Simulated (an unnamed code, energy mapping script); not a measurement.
# Spin model of CrTe2 in the CdI2 structure from collinear orders

How strongly do the moments of CrTe2 in the CdI2 structure couple under r²SCAN? The plan is to run several orders and fit a Heisenberg model.

Main program and level: unnamed code; r²SCAN; plane waves, collinear spin, no spin–orbit coupling.

In doubt: warnings of the run leave room for a lower electronic state (step 3), so energies may not be the lowest and differences between runs may mislead.

## Step 1: Starting point

Symmetry: P-3m1, No. 164, trigonal system. Conventional cell: a = 3.864 Å, b = 3.864 Å, c = 5.874 Å, α = 90.00°, β = 90.00°, γ = 120.00°. Nearest to Cr lie 6 Te at 2.71 Å. Nearest to Te lie 3 Cr at 2.71 Å. CdI2 prototype, lattice guessed from radii. Farther neighbours and most contacts between anions are not listed.

Structure file:

```cif
data_structure
_symmetry_space_group_name_H-M 'P-3m1'
_symmetry_Int_Tables_number 164
_cell_length_a 3.8641
_cell_length_b 3.8641
_cell_length_c 5.8742
_cell_angle_alpha 90.000
_cell_angle_beta 90.000
_cell_angle_gamma 120.000
_cell_volume 75.96
loop_
_atom_site_label
_atom_site_type_symbol
_atom_site_symmetry_multiplicity
_atom_site_Wyckoff_symbol
_atom_site_fract_x
_atom_site_fract_y
_atom_site_fract_z
_atom_site_occupancy
Cr1 Cr 1 a 0.00000 0.00000 0.00000 1
Te1 Te 2 d 0.33333 0.66667 0.26309 1
```

This cell was built for the study (CdI2 prototype, lattice guessed from radii), not taken from an experiment; the compound need not form in this structure.

The cell was relaxed beforehand in the unnamed code under PBE with U = 2.8 eV on Cr d, ortho-atomic projectors, D3(BJ) dispersion, from parallel moments.

The meta-GGA has less self-interaction than a GGA and tends to give larger moments than a GGA does.

## Step 2: Parallel start in cell A (6 atoms)

Each cell gets its own parallel run on the same mesh, so that most of the mesh error cancels in the differences.

Contents of input.yaml:

```yaml
crystal:
  lattice:
    - [-3.864146512, -2.8373e-05, 0.0]
    - [0.0, 0.0, -5.874184646]
    - [4.9144e-05, -6.692898087, 0.0]
  atoms:
    - { symbol: Cr, position: [0.5, 0.0, 0.5], spin: 3.0 }
    - { symbol: Cr, position: [0.0, 0.0, 0.0], spin: 3.0 }
    - { symbol: Te, position: [0.500000001, 0.736911985, 0.166666666] }
    - { symbol: Te, position: [0.0, 0.736911985, 0.666666666] }
    - { symbol: Te, position: [0.0, 0.263088015, 0.333333334] }
    - { symbol: Te, position: [0.499999999, 0.263088015, 0.833333334] }
magnetization:
  spin_polarized: true
kpoints:
  mp_grid: { grid: [6, 4, 4] }
hamiltonian:
  xc: r2scan
scf:
  occupations: { method: fermi_dirac, width: 0.05 }
output:
  eigenvalues: true
```

Run with:

```bash
$ dft run input.yaml --threads 4 --pin off --max-ram 8192MiB --backend cpu --events-out ev --progress --plain --runs-dir out
```

Numbers of over 12 decimals in the logs are rounded to 6 here.

The log of the run:

```text
Engine: dft, aarch64-unknown-linux-gnu
Pseudopotentials: kind: paw
Pseudopotential: Cr, paw, valence charge 14, recommended cutoff 500 eV (meta_gga), Cr.paw
Pseudopotential: Te, paw, valence charge 16, recommended cutoff 500 eV (meta_gga), Te.paw
Functional definition: r2SCAN
  parameter k0 = 0.174
  parameter k1 = 0.065
  parameter a1 = 4.9479
  exchange = r2scan_x(k0 = k0, k1 = k1, a1 = a1)
  correlation = r2scan_c
Crystal: 6 atoms, lattice volume = 151.920 Å³
Basis set: ecut = 500 eV, 3855 PW (Γ), exchange–correlation on 120×180×200 points (64 copies of the dense FFT grid, shifted against one another)
Bands: 59, of which v1, the nominal top of the filled ones, is band 46 counted from 1 (45 counted from 0)
Symmetry: 8 space group operations
Space group: P-3m1 (ITA 164), of the structure as read, at distance tolerance 5.3e-5 Å
Magnetic group: BNS 164.85 (UNI 1315), of the structure as read, at distance tolerance 5.3e-5 Å
k-points: 40 of 96
Non-local potential: Cr, projectors of the file, l = 0: 3, l = 1: 2, l = 2: 3, l = 3: 1
Non-local potential: Te, projectors of the file, l = 0: 2, l = 1: 2, l = 2: 2, l = 3: 2
PAW form: soft (Blöchl's): semilocal exchange-correlation on the pseudo side does not see the compensation charge
PAW frozen core: Cr, regenerated for the run's functional (the file was generated under x = pbe(κ = 0.804, μ = 0.219515), c = pbe(β = 0.066725))
PAW frozen core: Te, regenerated for the run's functional (the file was generated under x = pbe(κ = 0.804, μ = 0.219515), c = pbe(β = 0.066725))
PAW one-centre angular grid: Cr, 590 points (default); XC on 160 Gauss nodes
PAW one-centre angular grid: Te, 590 points (default); XC on 160 Gauss nodes
Initial density: superposition of atomic densities (chi_scale 0.1, normalization cell)
Starting moments: Σ|m| = 6 μB on 2 of 6 sites
Initial wavefunctions: pseudopotential atomic-orbital guess
Functional: x = r2scan, c = r2scan; τ floored in thin density (d = 2e-4 eV/Å³)
SCF iter   1: F=—  HF=-34746.997715 eV  |F-HF|=—  |Δ(HF+E_count)|=         —  Δρ=3.71e-2 (↑3.63e-2 ↓3.71e-2)  dr2=8.18e0  dr2_τ=3.96e-2  dr2_m=1.75e-1  M=4.823 μB ∫|m|=6.504 μB  β_m=1.00  ethr=3.10e-3  ⟨swp⟩=6.8  Hψ=17776  notcnv=0  defer=8
Mixer restart at iter 1: flushing history
preconditioner: auto → Kerker (q_TF=auto, 2.509 Å⁻¹)  [metal: Δε(μ)=0.019 eV  Ē_g=8.408 eV  σ=0.050 eV  W_gap=0.10  n_scr=42 (ndim 8)  ℏωp=18.1 eV  f_vac=0.002  D(μ)=4.03/eV (n_scr^D=34)]
spin=Collinear: Kerker preconditioning applied to the charge; magnetization (m = ρ↑ − ρ↓) channel mixes plain (no charge-response kernel on spin).
SCF iter   2: F=—  HF=-34746.823256 eV  |F-HF|=—  |Δ(HF+E_count)|=   1.74e-1  Δρ=2.30e-2 (↑1.14e-2 ↓2.30e-2)  dr2=1.81e0  dr2_τ=9.39e-3  dr2_m=1.10e-1  M=4.871 μB ∫|m|=6.987 μB  β_m=1.00  ethr=3.10e-3  ⟨swp⟩=3.0  Hψ=10326  notcnv=0  defer=370  κ⁻¹=1.0e0(r=1)
SCF iter   3: F=—  HF=-34746.623386 eV  |F-HF|=—  |Δ(HF+E_count)|=   2.00e-1  Δρ=7.67e-3 (↑7.67e-3 ↓7.23e-3)  dr2=2.69e-1  dr2_τ=4.79e-3  dr2_m=3.28e-3  M=4.985 μB ∫|m|=7.280 μB  β_m=1.00  ethr=1.96e-3  ⟨swp⟩=2.5  Hψ=6533  notcnv=0  defer=395  κ⁻¹=4.5e-2(r=2)
SCF iter   4: F=—  HF=-34746.751189 eV  |F-HF|=—  |Δ(HF+E_count)|=         —  Δρ=7.87e-3 (↑7.87e-3 ↓5.58e-3)  dr2=1.76e-1  dr2_τ=2.77e-3  dr2_m=2.59e-2  M=5.115 μB ∫|m|=7.626 μB  β_m=1.00  ethr=2.93e-4  ⟨swp⟩=2.1  Hψ=5910  notcnv=0  defer=388
Mixer restart at iter 4: flushing history
SCF iter   5: F=—  HF=-34746.758628 eV  |F-HF|=—  |Δ(HF+E_count)|=   7.44e-3  Δρ=4.23e-3 (↑4.23e-3 ↓3.81e-3)  dr2=1.21e-1  dr2_τ=1.14e-3  dr2_m=1.04e-3  M=5.121 μB ∫|m|=7.729 μB  β_m=1.00  ethr=1.91e-4  ⟨swp⟩=2.2  Hψ=5382  notcnv=0  defer=388  κ⁻¹=1.0e0(r=1)
SCF iter   6: F=—  HF=-34746.784879 eV  |F-HF|=—  |Δ(HF+E_count)|=   2.63e-2  Δρ=2.06e-3 (↑2.01e-3 ↓2.06e-3)  dr2=5.47e-2  dr2_τ=2.07e-4  dr2_m=3.50e-4  M=5.136 μB ∫|m|=7.794 μB  β_m=1.00  ethr=1.31e-4  ⟨swp⟩=2.5  Hψ=6489  notcnv=0  defer=388  κ⁻¹=1.3e-1(r=2)
SCF iter   7: F=—  HF=-34746.786684 eV  |F-HF|=—  |Δ(HF+E_count)|=   1.80e-3  Δρ=1.19e-3 (↑1.15e-3 ↓1.19e-3)  dr2=9.72e-3  dr2_τ=1.55e-4  dr2_m=2.65e-4  M=5.187 μB ∫|m|=7.752 μB  β_m=1.00  ethr=5.95e-5  ⟨swp⟩=2.4  Hψ=9226  notcnv=0  defer=387  κ⁻¹=6.6e-3(r=3)
SCF iter   8: F=—  HF=-34746.786681 eV  |F-HF|=—  |Δ(HF+E_count)|=   2.73e-6  Δρ=7.11e-4 (↑7.11e-4 ↓6.45e-4)  dr2=2.89e-3  dr2_τ=3.20e-5  dr2_m=6.35e-5  M=5.206 μB ∫|m|=7.665 μB  β_m=1.00  ethr=1.06e-5  ⟨swp⟩=2.0  Hψ=9058  notcnv=0  defer=385  κ⁻¹=1.6e-3(r=4)
[...]
SCF iter  11: F=—  HF=-34746.790007 eV  |F-HF|=—  |Δ(HF+E_count)|=   3.15e-4  Δρ=1.52e-4 (↑1.52e-4 ↓9.36e-5)  dr2=1.19e-4  dr2_τ=4.77e-7  dr2_m=4.43e-6  M=5.163 μB ∫|m|=7.729 μB  β_m=1.00  ethr=7.08e-7  ⟨swp⟩=2.3  Hψ=6947  notcnv=0  defer=385  κ⁻¹=3.5e-5(r=7)
SCF iter  12: F=—  HF=-34746.789996 eV  |F-HF|=—  |Δ(HF+E_count)|=   1.16e-5  Δρ=8.84e-5 (↑7.88e-5 ↓8.84e-5)  dr2=3.16e-5  dr2_τ=4.91e-7  dr2_m=2.28e-6  M=5.167 μB ∫|m|=7.724 μB  β_m=1.00  ethr=1.29e-7  ⟨swp⟩=2.0  Hψ=5918  notcnv=0  defer=385  κ⁻¹=1.9e-5(r=8)
SCF iter  13: F=—  HF=-34746.790007 eV  |F-HF|=—  |Δ(HF+E_count)|=   1.07e-5  Δρ=5.59e-5 (↑5.59e-5 ↓2.74e-5)  dr2=1.12e-5  dr2_τ=1.25e-7  dr2_m=4.32e-7  M=5.169 μB ∫|m|=7.717 μB  β_m=1.00  ethr=3.44e-8  ⟨swp⟩=2.0  Hψ=8410  notcnv=0  defer=385  κ⁻¹=5.1e-6(r=8)
SCF iter  14: F=—  HF=-34746.790012 eV  |F-HF|=—  |Δ(HF+E_count)|=   5.64e-6  Δρ=3.42e-5 (↑3.42e-5 ↓1.52e-5)  dr2=3.92e-6  dr2_τ=3.09e-8  dr2_m=2.20e-7  M=5.167 μB ∫|m|=7.720 μB  β_m=1.00  ethr=1.22e-8  ⟨swp⟩=2.0  Hψ=8398  notcnv=0  defer=385  κ⁻¹=5.8e-6(r=8)
SCF iter  15: F=—  HF=-34746.790023 eV  |F-HF|=—  |Δ(HF+E_count)|=   1.12e-5  Δρ=1.15e-5 (↑1.15e-5 ↓1.11e-5)  dr2=6.08e-7  dr2_τ=8.49e-9  dr2_m=5.01e-8  M=5.166 μB ∫|m|=7.724 μB  β_m=1.00  ethr=4.26e-9  ⟨swp⟩=2.0  Hψ=8418  notcnv=0  defer=385  κ⁻¹=1.0e-5(r=8)
SCF iter  16: F=—  HF=-34746.790018 eV  |F-HF|=—  |Δ(HF+E_count)|=   5.12e-6  Δρ=1.16e-5 (↑1.16e-5 ↓7.05e-6)  dr2=4.74e-7  dr2_τ=7.66e-9  dr2_m=2.67e-8  M=5.166 μB ∫|m|=7.722 μB  β_m=1.00  ethr=6.61e-10  ⟨swp⟩=2.0  Hψ=8408  notcnv=0  defer=385  κ⁻¹=6.5e-6(r=8)
SCF iter  17: F=—  HF=-34746.790019 eV  |F-HF|=—  |Δ(HF+E_count)|=   2.75e-7  Δρ=5.98e-6 (↑5.98e-6 ↓5.24e-6)  dr2=1.45e-7  dr2_τ=1.22e-9  dr2_m=8.13e-9  M=5.168 μB ∫|m|=7.719 μB  β_m=1.00  ethr=5.16e-10  ⟨swp⟩=2.0  Hψ=8412  notcnv=0  defer=385  κ⁻¹=1.4e-5(r=8)
SCF iter  18: F=—  HF=-34746.790018 eV  |F-HF|=—  |Δ(HF+E_count)|=   6.46e-7  Δρ=2.90e-6 (↑2.01e-6 ↓2.90e-6)  dr2=8.67e-9  dr2_τ=5.50e-10  dr2_m=2.90e-9  M=5.168 μB ∫|m|=7.719 μB  β_m=1.00  ethr=1.58e-10  ⟨swp⟩=2.0  Hψ=8408  notcnv=0  defer=385  κ⁻¹=2.0e-5(r=8)
SCF iter  19: F=—  HF=-34746.790017 eV  |F-HF|=—  |Δ(HF+E_count)|=   7.21e-7  Δρ=1.69e-6 (↑1.69e-6 ↓1.22e-6)  dr2=9.49e-9  dr2_τ=7.84e-11  dr2_m=3.21e-10  M=5.167 μB ∫|m|=7.720 μB  β_m=1.00  ethr=9.42e-12  ⟨swp⟩=3.0  Hψ=8853  notcnv=0  defer=385  κ⁻¹=1.0e-5(r=8)
SCF iter  20: F=-34746.790017 eV  HF=-34746.790017 eV  |F-HF|=1.47e-8  |Δ(HF+E_count)|=   1.16e-8  Δρ=2.84e-6 (↑2.84e-6 ↓4.82e-7)  dr2=2.30e-8  dr2_τ=1.68e-10  dr2_m=2.33e-9  M=5.167 μB ∫|m|=7.720 μB  ethr=9.42e-12  ⟨swp⟩=9.0  Hψ=19174  notcnv=0
SCF 1 converged in 20 iterations: F = -34746.790017 eV  dr2 = 2.30e-8
  greatest PAW one-centre occupation: 1.000 electrons in one spin orbital (limit 2), on the Cr atom at site 1 (counted from 0), in its partial waves of l = 0
this state was not tested for a lower state beside it, because the mixer in use, unlike msr1, does not test its closes by its own steps (another_mixer; see scf.mixing.algorithm and scf.lower_state_search)
SCF converged after 20 iterations
Magnetization: 5.1672 μB (48.5836 up, 43.4164 down)
Absolute magnetization: 7.7315 μB (∫|ρ↑−ρ↓|, with the PAW one-centre terms)
Spin contamination: 0.7513 ħ² per cell (⟨S²⟩ above its minimum at these occupations)
Per-site moments (μB) at R_I (Å): [(2.983586, 1.119507), (2.983586, 1.119507), (-0.196416, 1.119507), (-0.196416, 1.119507), (-0.196416, 1.119507), (-0.196416, 1.119507)]
Free energy (F): -34746.790017 eV
Harris-Foulkes:  -34746.790017 eV  (|F-HF|=1.47e-8)
Internal energy: -34746.765399 eV  (E = F + TS)
E sigma→0 (E₀):  -34746.777708 eV
Entropy (-TS):   -0.024618 eV (-4.103 meV/atom)
Fermi energy:    10.360918 eV
--- Per-component energies (eV) ---
  E_band       = -1507.858001
  E_kinetic    = 1407.115511
  E_local      = -8299.372893  (includes V_loc(G=0)·N_el)
  E_nonlocal   = -1072.848397
  E_hartree    = 4660.740463
  E_xc         = -733.847632
  E_vxc        = -842.986272  (∫ρ·V_xc dr)
  E_paw        = -21160.137002  (= ΣΔE_a)
  E_vpaw       = -2073.161084  (= ΣTr[D̂ρ^β])
  E_aug_tail   = 0.000287  (compensation charges beyond the density's cutoff)
  E_vtau       = 51.904541  (kinetic-family band-sum trace: ∫τ·v_τ [+ j·A + Jᵃ·Aᵃ] dr)
  E_ewald      = -9549.010503
  E_core_change = 0.594767  (= ΣΔE_core)
  E_smearing   = -0.024618  (= −TS)
  E_closure    = -0.000000  (closes the sum)
  Σ components = -34746.790017   (vs F -34746.790017, Δ=0.00e0)
--- Band table (eV; the first three rows and the last of 80) ---
  k-point 0 ↑: bands = [... 42 lower, 8.9219, 9.0655, 9.1560, 9.1788, 9.4483, 11.5515, 11.5526, 11.8544, ... 9 higher]
  k-point 1 ↑: bands = [... 42 lower, 8.8120, 8.9991, 9.2333, 9.6065, 9.7713, 10.4713, 11.0957, 11.6297, ... 9 higher]
  k-point 2 ↑: bands = [... 42 lower, 8.8145, 8.8145, 9.5239, 9.5239, 10.3136, 10.3136, 10.5202, 10.5202, ... 9 higher]
  k-point 39 ↓: bands = [... 42 lower, 9.9829, 9.9829, 12.1334, 12.1334, 13.1456, 13.1456, 13.5050, 13.5050, ... 9 higher]
```

Run time: 53 s. Hardware: 4 threads of Arm Neoverse V1, shared host; peak memory 1.3 GiB.

Reading the cycles: dr2 is the Hartree energy of the density residual (eV), the measure of convergence; HF is the Harris–Foulkes estimate of the energy, which meets the free energy F at convergence.

Spin moment in the sphere by atom:

```
atom  spin moment in the sphere (μB)
 Cr1                            2.98
 Cr2                            2.98
 Te3                           -0.20
 Te4                           -0.20
 Te5                           -0.20
 Te6                           -0.20
```

The run ends ferromagnetic.

## Step 3: Run 2 (compensated +−; cell A, 6 atoms)

This order reverses 4 of the 6 neighbours at 3.86 Å and 0 of the 2 neighbours at 5.87 Å, counted for an average magnetic atom.

Changes to input.yaml since step 2:

```diff
@@ -7,3 +7,3 @@
     - { symbol: Cr, position: [0.5, 0.0, 0.5], spin: 3.0 }
-    - { symbol: Cr, position: [0.0, 0.0, 0.0], spin: 3.0 }
+    - { symbol: Cr, position: [0.0, 0.0, 0.0], spin: -3.0 }
     - { symbol: Te, position: [0.500000001, 0.736911985, 0.166666666] }
```

The log of the run:

```text
[...]
Crystal: 6 atoms, lattice volume = 151.920 Å³
Basis set: ecut = 500 eV, 3855 PW (Γ), exchange–correlation on 120×180×200 points (64 copies of the dense FFT grid, shifted against one another)
Bands: 59, of which v1, the nominal top of the filled ones, is band 46 counted from 1 (45 counted from 0)
Symmetry: 4 space group operations
[...]
k-points: 40 of 96
[...]
Starting moments: Σ|m| = 6 μB on 2 of 6 sites
Starting magnetic order: antiferromagnet; a translation exchanges its spin sublattices: spin-degenerate at every k-point
[...]
SCF iter   1: F=—  HF=-34746.863964 eV  |F-HF|=—  |Δ(HF+E_count)|=         —  Δρ=3.66e-2 (↑3.66e-2 ↓3.66e-2)  dr2=8.26e0  dr2_τ=4.00e-2  dr2_m=1.52e-1  M=0.000 μB ∫|m|=6.147 μB  β_m=0.30  ethr=3.10e-3  ⟨swp⟩=6.1  Hψ=8818  notcnv=0  defer=23
[...]
SCF iter  17: F=-34746.633010 eV  HF=-34746.633011 eV  |F-HF|=2.62e-8  |Δ(HF+E_count)|=   2.39e-8  Δρ=1.84e-6 (↑1.84e-6 ↓1.84e-6)  dr2=2.84e-8  dr2_τ=1.92e-10  dr2_m=3.33e-10  M=0.000 μB ∫|m|=7.042 μB  ethr=8.27e-11  ⟨swp⟩=9.2  Hψ=10059  notcnv=0
SCF 1 converged in 17 iterations: F = -34746.633010 eV  dr2 = 2.84e-8
[...]
WARN: an SCF from ferromagnetic starting moments (-3.00, -3.00, 0.00, 0.00, 0.00, 0.00 Bohr magnetons, atom by atom) was not made, by what the run has read of turns of its moments that order reads lower: the deck asks for what bars it, or types moments that do (magnetization.spin_polarized, in the input reference, names some of the keys), or the run goes by scf.lower_state_search: light, the default, which as a rule tries one only behind a close that has lost an order of both signs, or on which an open d or half-filled 4f shell of a PAW file has lost a moment that was set nearer to Hund's than to what is left; [rest of the remark cut]
[...]
SCF converged after 17 iterations
Magnetization: 0.0000 μB (46.0000 up, 46.0000 down)
Absolute magnetization: 7.0589 μB (∫|ρ↑−ρ↓|, with the PAW one-centre terms)
[...]
Per-site moments (μB) at R_I (Å): [(2.941387, 1.119507), (-2.941387, 1.119507), (0.043131, 1.119507), (-0.043131, 1.119507), (-0.043131, 1.119507), (0.043131, 1.119507)]
Free energy (F): -34746.633010 eV
[...]
Internal energy: -34746.604067 eV  (E = F + TS)
E sigma→0 (E₀):  -34746.618539 eV
Entropy (-TS):   -0.028944 eV (-4.824 meV/atom)
Fermi energy:    10.418818 eV
[...]
--- Band table (eV; the first three rows and the last of 80) ---
  k-point 0 ↑: bands = [... 42 lower, 9.2462, 9.6095, 11.4070, 11.4078, 12.0628, 12.2394, 12.2993, 12.3685, ... 9 higher]
  k-point 1 ↑: bands = [... 42 lower, 9.4296, 9.6985, 10.3008, 10.8498, 11.6071, 12.3514, 12.5611, 12.7036, ... 9 higher]
  k-point 2 ↑: bands = [... 42 lower, 9.4751, 10.0340, 10.2209, 10.3930, 10.6300, 12.3699, 12.8352, 13.1897, ... 9 higher]
  k-point 39 ↓: bands = [... 42 lower, 9.4159, 9.5060, 9.5525, 10.0177, 10.0978, 12.0597, 12.0682, 12.9045, ... 9 higher]
```

Elapsed: 31 s, on 4 threads; peak memory 1.2 GiB.

Spin moment in the sphere by atom:

```
atom  spin moment in the sphere (μB)
 Cr1                            2.94
 Cr2                           -2.94
 Te3                            0.04
 Te4                           -0.04
 Te5                           -0.04
 Te6                            0.04
```

The run ends antiferromagnetic, 79.58 meV a magnetic atom above the parallel order of its cell (energies taken at zero occupation width, not the printed F).

(Continued in part 2 of 2.)

[Logs and program files are shortened in this print: banners, set-up blocks, solver, clock and traceback lines can be left out without a mark of their own.]

[Logs are printed without paths, hosts, clocks, repeated set-up lines and the standing remarks that a program may print on its own settings, such as how far it seeks lower states.]

[Hosts, paths, dates, database ids (printed as entryN), source tags and the programs' standing remarks are cut or masked in the printed files.]

[Where a cell is said to come from a database of computed structures, the database is the Materials Project.]
